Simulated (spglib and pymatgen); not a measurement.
Space group I-43m (No. 217); a = b = c = 9.593 Å, α = β = γ = 90.00°

```tsv
atom	site	symmetry	x	y	z
Na	24g	..m	0.1232	0.1232	0.5980
Bi	8c	.3m	0.1418	0.1418	0.1418
O	24g	..m	0.1282	0.1282	0.3574
```

Do the factor-group analysis of the Γ-point phonons.

Point group -43m, 28 atoms in the primitive cell, 84 modes. Γ = 5A1 + 2A2 + 7E + 9T1 + 12T2. Acoustic: T2. IR active: 11T2. Raman active: 5A1 + 7E + 11T2. Silent: 2A2 + 9T1. (Labels as in phonopy's character tables, standard setting.)

Structure: Materials Project mp-27914, relaxed with DFT. By spglib and pymatgen, symprec 0.01 Å.
